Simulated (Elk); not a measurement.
# MnZn3: a ladder in the basis cutoff

Wanted: the cheapest choice of the basis cutoff that holds the magnetic results of MnZn3.

Main program and level: Elk 11.2.3 (patched build); PBE; all-electron APW+lo, Dirac cores, scalar-relativistic bands.

### 1. Starting point

The structure is cubic, space group Pm-3m (No. 221). Conventional cell: a = 3.860 Å, b = 3.860 Å, c = 3.860 Å, α = 90.00°, β = 90.00°, γ = 90.00°. Mn has 12 Zn at 2.73 Å nearest. Nearest to Zn lie 4 Mn at 2.73 Å and 8 Zn at 2.73 Å. Farther neighbours are not listed.

### 2. Rung 1 (rgkmax 4.5), start ferro +

The ladder starts at a small basis and climbs, to see from where on the results stand still.

Moments are seeded by fields in the spheres (the last three columns under atoms), set against the wanted direction and reduced each loop.

Contents of elk.in:

```
tasks
  0

xctype
  20

rgkmax
  4.5

nempty
  14

swidth
  0.002

reducebf
  0.5

epsengy
  1e-05

maxscl
  100

lmaxi
  3

mixtype
  3

mixsdb
  3

gmaxvr
  10.0

spinpol
  .true.

sppath
  './'

avec
  7.29434284106 0.00000000000 0.00000000000
  0.00000000000 7.29434284106 0.00000000000
  0.00000000000 0.00000000000 7.29434284106

atoms
  2
  'Mn.in'
  1
  0.0000000000 0.0000000000 0.0000000000   0.000000 0.000000 -0.262500
  'Zn.in'
  3
  0.0000000000 0.5000000000 0.5000000000   0.000000 0.000000 0.000000
  0.5000000000 0.0000000000 0.5000000000   0.000000 0.000000 0.000000
  0.5000000000 0.5000000000 0.0000000000   0.000000 0.000000 0.000000

ngridk
  6 6 6
```

The run is started by

```console
$ OMP_NUM_THREADS=2 elk
```

Numbers of over 12 decimals in the logs are rounded to 6 here.

Output:

```text
Warning(gndstate): degenerate sets left as the solver has them : 2

--- INFO.OUT ---
┌─────────────────────────┐
│ Elk code version 11.2.3 │
└─────────────────────────┘

All units are atomic (Hartree, Bohr, etc.)

┌─────────────────────────────────────────────────┐
│ Ground-state run starting from atomic densities │
└─────────────────────────────────────────────────┘

Lattice vectors :
   7.294342841       0.000000000       0.000000000
   0.000000000       7.294342841       0.000000000
   0.000000000       0.000000000       7.294342841

Species : 1 (Mn)
 parameters loaded from : Mn.in
 name : manganese
 nuclear charge    :   -25.00000000
 electronic charge :    25.00000000
 atomic mass :    100145.9370
 muffin-tin radius :    2.400000000
 number of radial points in muffin-tin :    993
 inner part over the whole radius :   0.9953723401E-02
 number on inner part of muffin-tin    :    700
 approximate nuclear radius :   0.7074591925E-04
 number of mesh points to nuclear radius :    330
 atomic positions (lattice), magnetic fields (Cartesian) :
  1 :   0.00000000  0.00000000  0.00000000    0.00000000  0.00000000 -0.26250000

Species : 2 (Zn)
 parameters loaded from : Zn.in
 name : zinc
 nuclear charge    :   -30.00000000
 electronic charge :    30.00000000
 atomic mass :    119233.3130
 muffin-tin radius :    2.400000000
 number of radial points in muffin-tin :    993
 inner part over the whole radius :   0.9843840322E-02
 number on inner part of muffin-tin    :    701
 approximate nuclear radius :   0.7484757725E-04
 number of mesh points to nuclear radius :    337
 atomic positions (lattice), magnetic fields (Cartesian) :
  1 :   0.00000000  0.50000000  0.50000000    0.00000000  0.00000000  0.00000000
  2 :   0.50000000  0.00000000  0.50000000    0.00000000  0.00000000  0.00000000
  3 :   0.50000000  0.50000000  0.00000000    0.00000000  0.00000000  0.00000000

Total number of atoms per unit cell :    4
Total muffin-tin volume :    231.6233432
 ratio of muffin-tin to unit cell volume :   0.5967931239

Spin treatment :
 spin-polarised
 global magnetic field (Cartesian) :    0.000000000       0.000000000       0.000000000
 collinear magnetisation in z-direction

Number of Bravais lattice symmetries :   48
Number of crystal symmetries         :   48
Crystal has inversion symmetry
Real symmetric eigensolver will be used

k-point grid :      6     6     6
k-point offset :    0.000000000       0.000000000       0.000000000
k-point set is reduced with full crystal symmetry group
Total number of k-points :       20

Muffin-tin radius times maximum |G+k| :    4.500000000
 using average radius
Maximum |G+k| for APW functions       :    1.875000000
Maximum (1/2)|G+k|²                   :    1.757812500
Maximum |G| for potential and density :    10.00000000
Constant for pseudocharge density :    6
 order of it for each species :   13  13
 order of it for pair densities of each species (exact exchange by exxq0 0: 13) :    4   4
Radial integration step length :    1

G-vector grid sizes :     24    24    24
Number of G-vectors :     6619

Maximum angular momentum used for
 APW functions            :    8
 outer part of muffin-tin :    6
 inner part of muffin-tin :    3

Number of empty states         :     56
Total number of valence states :    182
Total number of core states    :     46

Third-order local-orbitals added for an l without core states : T
Total number of local-orbitals :     89

Exchange-correlation functional :     20     0     0
 Perdew-Burke-Ernzerhof, Phys. Rev. Lett. 77, 3865 (1996)
 gradient requirement :    1
 generalised gradient approximation (GGA)

Smearing type :    3
 Fermi-Dirac
Smearing width :   0.2000000000E-02
Effective electronic temperature (K) :    631.5500496

Mixing type :    3
 Broyden mixing, J. Phys. A: Math. Gen. 17, L317 (1984)

Kohn-Sham potential initialised from atomic data

┌──────────────────────────────┐
│ Self-consistent loop started │
└──────────────────────────────┘

┌─────────────────┐
│ Loop number : 1 │
└─────────────────┘

Energies :
 Fermi                       :     0.124564
 sum of occupied eigenvalues :     -3764.5771199583
 electron kinetic            :      6659.2146719754
 core electron kinetic       :      5901.2784581972
 Coulomb                     :     -12938.432549426
 Coulomb potential           :     -10074.568592538
 nuclear-nuclear             :     -1041.9702896243
 electron-nuclear            :     -13754.833871243
 Hartree                     :      1858.3716114408
 Madelung                    :     -7901.1482531573
 xc potential                :     -349.10605157363
 xc effective B-field        :    -0.113758
 external B-field            :      0.000000
 exchange                    :     -261.83484157073
 correlation                 :     -5.509238
 electron entropic           :    -0.84118587074147E-03
 total energy                :     -6546.5627984167
 (external B-field energy excluded from total)

Density of states at Fermi energy :    63.49802270
 (states/Hartree/unit cell)

Estimated indirect band gap :   0.1132980772E-02
 from k-point 2 to k-point 11
Estimated direct band gap   :   0.9252506349E-02
 at k-point 9

Charges :
 core                        :    46.00000000
 valence                     :    69.00000000
 interstitial                :    4.486230881
 muffin-tins (core leakage)
  species : 1 (Mn)
   atom 1                    :    24.50369507     ( -0.2246774837E-06)
  species : 2 (Zn)
   atom 1                    :    28.67002468     (  0.8652559176E-04)
   atom 2                    :    28.67002468     (  0.8652559176E-04)
   atom 3                    :    28.67002468     (  0.8652559176E-04)
 total in muffin-tins        :    110.5137691
 total calculated charge     :    114.9996343
 total charge                :    115.0000000
 error                       :   0.3656977660E-03

Moments :
 interstitial                :  -0.5425983035E-01
 muffin-tins
  species : 1 (Mn)
   atom 1                    :    2.397801657
  species : 2 (Zn)
   atom 1                    :  -0.4018791772E-01
   atom 2                    :  -0.4018791772E-01
   atom 3                    :  -0.4018791772E-01
 total in muffin-tins        :    2.277237904
 total moment                :    2.222978074

[... earlier loops left out ...]

┌──────────────────┐
│ Loop number : 26 │
└──────────────────┘

Energies :
 Fermi                       :     0.230841
 sum of occupied eigenvalues :     -3757.6802034217
 electron kinetic            :      6661.6754432359
 core electron kinetic       :      5900.7725789893
 Coulomb                     :     -12940.700163852
 Coulomb potential           :     -10071.745905452
 nuclear-nuclear             :     -1041.9702896243
 electron-nuclear            :     -13761.719860786
 Hartree                     :      1862.9899865579
 Madelung                    :     -7904.8272111264
 xc potential                :     -347.42419181655
 xc effective B-field        :    -0.185550
 external B-field            :      0.000000
 exchange                    :     -261.98563733971
 correlation                 :     -5.509029
 electron entropic           :    -0.91470319544665E-03
 total energy                :     -6546.5203018662
 (external B-field energy excluded from total)

Density of states at Fermi energy :    71.24064591
 (states/Hartree/unit cell)

Estimated indirect band gap :   0.1701838748E-02
 from k-point 12 to k-point 9
Estimated direct band gap   :   0.6285959643E-02
 at k-point 9

Charges :
 core                        :    46.00000000
 valence                     :    69.00000000
 interstitial                :    4.564625071
 muffin-tins (core leakage)
  species : 1 (Mn)
   atom 1                    :    23.59829938     ( -0.2246772492E-06)
  species : 2 (Zn)
   atom 1                    :    28.94569185     (  0.8262265310E-04)
   atom 2                    :    28.94569185     (  0.8262265310E-04)
   atom 3                    :    28.94569185     (  0.8262265310E-04)
 total in muffin-tins        :    110.4353749
 total calculated charge     :    114.9996572
 total charge                :    115.0000000
 error                       :   0.3427912729E-03

Moments :
 interstitial                :   0.4812804473E-02
 muffin-tins
  species : 1 (Mn)
   atom 1                    :    3.087225597
  species : 2 (Zn)
   atom 1                    :  -0.5992622411E-01
   atom 2                    :  -0.5992622411E-01
   atom 3                    :  -0.5992622411E-01
 total in muffin-tins        :    2.907446924
 total moment                :    2.912259729

┌──────────────────────────────┐
│ Self-consistent loop stopped │
└──────────────────────────────┘

Warning : degenerate sets left as the solver has them : 2

Wrote STATE.OUT
```

Wall time 4.1 min (2 threads of Arm Neoverse V2, shared host); peak memory 0.22 GiB.

Spin moment in the muffin-tin sphere by atom:

```tsv
atom	spin moment in the muffin-tin sphere (μB)
Mn1	3.09
Zn2	-0.06
Zn3	-0.06
Zn4	-0.06
```

Numbers from this step:

| Item | Value |
| --- | --- |
| magnetization | 2.912 μB |
| final state | ferromagnetic |

After 26 cycles the largest moment stands at 3.09 μB.

### 3. Rung 2 (rgkmax 5.5), start ferro +

Changes to elk.in since step 2:

```diff
@@ -7,3 +7,3 @@
 rgkmax
-  4.5
+  5.5
 
@@ -34,3 +34,3 @@
 gmaxvr
-  10.0
+  12.0
```

The run is started by

```console
$ OMP_NUM_THREADS=2 elk
```

Output:

```text
┌─────────────────────────┐
│ Elk code version 11.2.3 │
└─────────────────────────┘

All units are atomic (Hartree, Bohr, etc.)

┌─────────────────────────────────────────────────┐
│ Ground-state run starting from atomic densities │
└─────────────────────────────────────────────────┘

Lattice vectors :
   7.294342841       0.000000000       0.000000000
   0.000000000       7.294342841       0.000000000
   0.000000000       0.000000000       7.294342841

Species : 1 (Mn)
 muffin-tin radius :    2.400000000
 atomic positions (lattice), magnetic fields (Cartesian) :
  1 :   0.00000000  0.00000000  0.00000000    0.00000000  0.00000000 -0.26250000

Species : 2 (Zn)
 muffin-tin radius :    2.400000000
 atomic positions (lattice), magnetic fields (Cartesian) :
  1 :   0.00000000  0.50000000  0.50000000    0.00000000  0.00000000  0.00000000
  2 :   0.50000000  0.00000000  0.50000000    0.00000000  0.00000000  0.00000000
  3 :   0.50000000  0.50000000  0.00000000    0.00000000  0.00000000  0.00000000

Total number of atoms per unit cell :    4
Total muffin-tin volume :    231.6233432
 ratio of muffin-tin to unit cell volume :   0.5967931239

Spin treatment :
 spin-polarised
 global magnetic field (Cartesian) :    0.000000000       0.000000000       0.000000000
 collinear magnetisation in z-direction

Number of Bravais lattice symmetries :   48
Number of crystal symmetries         :   48
Crystal has inversion symmetry
Real symmetric eigensolver will be used

k-point grid :      6     6     6
k-point offset :    0.000000000       0.000000000       0.000000000
k-point set is reduced with full crystal symmetry group
Total number of k-points :       20

Muffin-tin radius times maximum |G+k| :    5.500000000
 using average radius
[...]
Coulomb                     :     -12940.040721140
 Coulomb potential           :     -10072.129358443
 nuclear-nuclear             :     -1041.9703083270
 electron-nuclear            :     -13759.513751926
 Hartree                     :      1861.4433391126
 Madelung                    :     -7903.9760419190
 xc potential                :     -347.29088053748
 xc effective B-field        :    -0.188361
 external B-field            :      0.000000
 exchange                    :     -261.88668684380
 correlation                 :     -5.505632
 electron entropic           :    -0.81083401565932E-03
 total energy                :     -6546.8446797723
 (external B-field energy excluded from total)

Density of states at Fermi energy :    60.49840073
 (states/Hartree/unit cell)

Estimated indirect band gap :   0.1428481118E-02
 from k-point 15 to k-point 5
Estimated direct band gap   :   0.7044807907E-02
 at k-point 5

Charges :
 core                        :    46.00000000
 valence                     :    69.00000000
 interstitial                :    4.411916620
 muffin-tins (core leakage)
  species : 1 (Mn)
   atom 1                    :    23.68196327     ( -0.2246778301E-06)
  species : 2 (Zn)
   atom 1                    :    28.96870670     (  0.8118526289E-04)
   atom 2                    :    28.96870670     (  0.8118526289E-04)
   atom 3                    :    28.96870670     (  0.8118526289E-04)
 total in muffin-tins        :    110.5880834
 total calculated charge     :    114.9992034
 total charge                :    115.0000000
 error                       :   0.7966213772E-03

Moments :
 interstitial                :   0.7325414407E-02
 muffin-tins
  species : 1 (Mn)
   atom 1                    :    3.157260498
  species : 2 (Zn)
   atom 1                    :  -0.7264260641E-01
   atom 2                    :  -0.7264260641E-01
   atom 3                    :  -0.7264260641E-01
 total in muffin-tins        :    2.939332679
 total moment                :    2.946658093

┌──────────────────────────────┐
│ Self-consistent loop stopped │
└──────────────────────────────┘

Wrote STATE.OUT
```

The job ended after 3.4 min (2 threads; peak memory 0.23 GiB; 6.7 min of CPU time).

Spin moment in the muffin-tin sphere by atom:

```tsv
atom	spin moment in the muffin-tin sphere (μB)
Mn1	3.16
Zn2	-0.07
Zn3	-0.07
Zn4	-0.07
```

Read from the output:

```
magnetization : 2.947 μB
final state   : ferromagnetic
```

The largest moment moves by +0.07 μB from rung 1, at 0.82 times its CPU time.

### 4. Rung 3 (rgkmax 6.5), start ferro +

Changes to elk.in since step 3:

```diff
@@ -7,3 +7,3 @@
 rgkmax
-  5.5
+  6.5
```

The run is started by

```console
$ OMP_NUM_THREADS=2 elk
```

Output:

```text
┌─────────────────────────┐
│ Elk code version 11.2.3 │
└─────────────────────────┘

All units are atomic (Hartree, Bohr, etc.)

┌─────────────────────────────────────────────────┐
│ Ground-state run starting from atomic densities │
└─────────────────────────────────────────────────┘

Lattice vectors :
   7.294342841       0.000000000       0.000000000
   0.000000000       7.294342841       0.000000000
   0.000000000       0.000000000       7.294342841

Species : 1 (Mn)
 muffin-tin radius :    2.400000000
[...]
total calculated charge     :    114.9993058
 total charge                :    115.0000000
 error                       :   0.6941826366E-03

Moments :
 interstitial                :  -0.1001593918E-01
 muffin-tins
  species : 1 (Mn)
   atom 1                    :    3.171091757
  species : 2 (Zn)
   atom 1                    :  -0.7333725727E-01
   atom 2                    :  -0.7333725727E-01
   atom 3                    :  -0.7333725727E-01
 total in muffin-tins        :    2.951079985
 total moment                :    2.941064046

┌──────────────────────────────┐
│ Self-consistent loop stopped │
└──────────────────────────────┘

Wrote STATE.OUT

[key lines of the parts left out:]
total energy                :     -6546.9632187913
```

The job ended after 3.9 min (2 threads; peak memory 0.23 GiB).

Read from the output:

* magnetization: 2.941 μB
* final state: ferromagnetic
* largest moment: 3.171 μB

The largest moment moves by +0.01 μB from rung 2, at 1.2 times its CPU time.

### 5. Rung 4 (rgkmax 7.5), start ferro +

Changes to elk.in since step 4:

```diff
@@ -7,3 +7,3 @@
 rgkmax
-  6.5
+  7.5
 
@@ -34,3 +34,3 @@
 gmaxvr
-  12.0
+  14.0
```

The run is started by

```console
$ OMP_NUM_THREADS=2 elk
```

Output:

```text
┌─────────────────────────┐
│ Elk code version 11.2.3 │
└─────────────────────────┘

All units are atomic (Hartree, Bohr, etc.)

┌─────────────────────────────────────────────────┐
│ Ground-state run starting from atomic densities │
└─────────────────────────────────────────────────┘

Lattice vectors :
   7.294342841       0.000000000       0.000000000
   0.000000000       7.294342841       0.000000000
   0.000000000       0.000000000       7.294342841

Species : 1 (Mn)
 muffin-tin radius :    2.400000000
[...]
total calculated charge     :    114.9991543
 total charge                :    115.0000000
 error                       :   0.8457126496E-03

Moments :
 interstitial                :  -0.1842232899E-01
 muffin-tins
  species : 1 (Mn)
   atom 1                    :    3.175756576
  species : 2 (Zn)
   atom 1                    :  -0.7311271168E-01
   atom 2                    :  -0.7311271168E-01
   atom 3                    :  -0.7311271168E-01
 total in muffin-tins        :    2.956418441
 total moment                :    2.937996112

┌──────────────────────────────┐
│ Self-consistent loop stopped │
└──────────────────────────────┘

Wrote STATE.OUT

[key lines of the parts left out:]
total energy                :     -6546.9988679819
```

The job ended after 3.7 min (2 threads; peak memory 0.25 GiB; 7.3 min of CPU time).

This step gave:

| Property | Result |
| --- | --- |
| magnetization | 2.938 μB |
| final state | ferromagnetic |
| largest moment | 3.176 μB |

The largest moment is that of rung 3, at 0.93 times its CPU time.

### 6. Rung 5 (rgkmax 8.5), start ferro +

Changes to elk.in since step 5:

```diff
@@ -7,3 +7,3 @@
 rgkmax
-  7.5
+  8.5
 
@@ -34,3 +34,3 @@
 gmaxvr
-  14.0
+  16.0
```

The run is started by

```console
$ OMP_NUM_THREADS=2 elk
```

Output:

```text
┌─────────────────────────┐
│ Elk code version 11.2.3 │
└─────────────────────────┘

All units are atomic (Hartree, Bohr, etc.)

┌─────────────────────────────────────────────────┐
│ Ground-state run starting from atomic densities │
└─────────────────────────────────────────────────┘

Lattice vectors :
   7.294342841       0.000000000       0.000000000
   0.000000000       7.294342841       0.000000000
   0.000000000       0.000000000       7.294342841

Species : 1 (Mn)
 muffin-tin radius :    2.400000000
[...]
total calculated charge     :    114.9995298
 total charge                :    115.0000000
 error                       :   0.4701525155E-03

Moments :
 interstitial                :  -0.2164148809E-01
 muffin-tins
  species : 1 (Mn)
   atom 1                    :    3.178048758
  species : 2 (Zn)
   atom 1                    :  -0.7316919572E-01
   atom 2                    :  -0.7316919572E-01
   atom 3                    :  -0.7316919572E-01
 total in muffin-tins        :    2.958541171
 total moment                :    2.936899683

┌──────────────────────────────┐
│ Self-consistent loop stopped │
└──────────────────────────────┘

Wrote STATE.OUT

[key lines of the parts left out:]
total energy                :     -6547.0077617319
```

Run time: 3.8 min. Hardware: 2 threads; peak memory 0.27 GiB; 7.5 min of CPU time.

This step gave:

```yaml
magnetization: 2.937 μB
final_state: ferromagnetic
largest_moment: 3.178 μB
```

The largest moment is that of rung 4, at 1.0 times its CPU time.

### 7. An attempt with other settings

A slip in the input shows what the program catches and what it lets pass.

Changes to elk.in since step 2:

```diff
@@ -4,6 +4,6 @@
 xctype
-  20
+  77
 
 rgkmax
-  4.5
+  7.0
 
@@ -22,3 +22,3 @@
 maxscl
-  100
+  60
 
@@ -32,5 +32,2 @@
   3
-
-gmaxvr
-  10.0
```

The run is started by

```console
$ OMP_NUM_THREADS=2 elk
```

Output:

```text
┌─────────────────────────────────┐
│ Elk code version 11.2.3 started │
└─────────────────────────────────┘

Error(getxcdata): xctype not defined : 77
```

The job ended after 0.01 s (2 threads; peak memory 0.05 GiB).

The run ended with an error.

The program's message: “Error(getxcdata): xctype not defined : 77”

The fault put into the input: an unknown functional.

The functional must be one that the program lists.

### 8. Side by side

Ladder, by row:

```tsv
rung	rgkmax	state from the first start	moment, first (μB)	CPU time (s)
1	4.5	ferromagnetic	3.087	493.3
2	5.5	ferromagnetic	3.157	403.6
3	6.5	ferromagnetic	3.171	467.4
4	7.5	ferromagnetic	3.176	435.7
5	8.5	ferromagnetic	3.178	448.6
```

### 9. What came out

```json
{
  "range of the moment in the table, first start": "3.09 to 3.18 μB",
  "range of CPU time": "6.7 min to 8.2 min",
  "first rung from which all stay within 0.03 μB of the last": "2"
}
```

**Reading.** From rung 2 on the result stays within 0.021 μB of the last rung, inside the margin of 0.03 μB set for it, at 90 % of the last rung's cost. Only the parallel start was run, so no other order was compared.

[Logs and program files are shortened in this print: banners, set-up blocks, solver, clock and traceback lines can be left out without a mark of their own.]

[Logs are printed without paths, hosts, clocks, repeated set-up lines and the standing remarks that a program may print on its own settings, such as how far it seeks lower states.]

[Hosts, paths, dates, database ids (printed as entryN), source tags and the programs' standing remarks are cut or masked in the printed files.]

[Where a cell is said to come from a database of computed structures, the database is the Materials Project.]
